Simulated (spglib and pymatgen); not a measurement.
Film: Eu2B4Rh5, Fmmm (No. 69), a = 5.5060 Å, b = 9.9412 Å, c = 11.2515 Å, α = β = γ = 90.00°.

Substrate: Pt, Fm-3m (No. 225), a = b = c = 3.9432 Å, α = β = γ = 90.00°; face (110).

Task: How well do low-index faces of Eu2B4Rh5 match Pt (110)? Give a small common cell within about 3 % in length and 1 % in angle.

Result: This is not unique; one that fits is lattice matching after Zur and McGill, cells up to 250 Å², about 3 % in length and 1 % in angle, strain as put on the film; geometry alone, chemistry at the interface ignored.

```
film face  film meshes  substrate meshes  area (Å²)  side 1 (Å)  side 2 (Å)  angle (°)  strain 1 (%)  strain 2 (%)
---------  -----------  ----------------  ---------  ----------  ----------  ---------  ------------  ------------
(100)                4                20      219.9       11.15       19.72       90.0          -0.9          -0.8
(010)                5                14      153.9        5.58       27.74       84.2          +1.3          -1.8
(001)                4                10      109.9        5.58       19.72       90.0          +1.3          -0.8
(110)             none                 –          –           –           –          –             –             –
```

Pt: The structure is the DFT-relaxed one (GGA, GGA+U or r2SCAN) of Materials Project entry mp-126.

The structure is the DFT-relaxed one (GGA, GGA+U or r2SCAN) of Materials Project entry mp-570529. Worked out with spglib and pymatgen to 0.01 Å.
